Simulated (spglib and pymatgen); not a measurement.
## Eu3(GaNi)4: a form to analyse

Space group I-43m (No. 217); a = b = c = 7.4194 Å, α = β = γ = 90.00°

```json
[
 {"atom": "Eu", "site": "6b", "symmetry": "-42.m", "x": "0.0000", "y": "0.0000", "z": "0.5000"},
 {"atom": "Ga", "site": "8c", "symmetry": ".3m", "x": "0.1956", "y": "0.1956", "z": "0.1956"},
 {"atom": "Ni", "site": "8c", "symmetry": ".3m", "x": "0.3786", "y": "0.3786", "z": "0.3786"}
]
```

Q: List the spots of the zero-order Laue zone for the beam along [110].

A: one of each Friedel pair, out to 0.76 1/Å (kinematic intensities, thin crystal, no double diffraction; above 0.5 % of the strongest):

| hkl | g (1/Å) | d (Å) | I (%) |
|---|---|---|---|
| 1 -1 0 | 0.191 | 5.246 | 0.8 |
| 002 | 0.270 | 3.710 | 18 |
| 1 -1 2 | 0.330 | 3.029 | 9.0 |
| 1 -1 -2 | 0.330 | 3.029 | 9.0 |
| 2 -2 0 | 0.381 | 2.623 | 100 |
| 2 -2 2 | 0.467 | 2.142 | 25 |
| 2 -2 -2 | 0.467 | 2.142 | 25 |
| 004 | 0.539 | 1.855 | 5.5 |
| 3 -3 0 | 0.572 | 1.749 | 5.9 |
| 1 -1 4 | 0.572 | 1.749 | 22 |
| 1 -1 -4 | 0.572 | 1.749 | 22 |
| 3 -3 2 | 0.632 | 1.582 | 12 |
| 3 -3 -2 | 0.632 | 1.582 | 12 |
| 2 -2 4 | 0.660 | 1.514 | 24 |
| 2 -2 -4 | 0.660 | 1.514 | 24 |
| 4 -4 0 | 0.762 | 1.312 | 41 |

Structure: Materials Project mp-636287, relaxed with DFT. By spglib and pymatgen, symprec 0.01 Å.
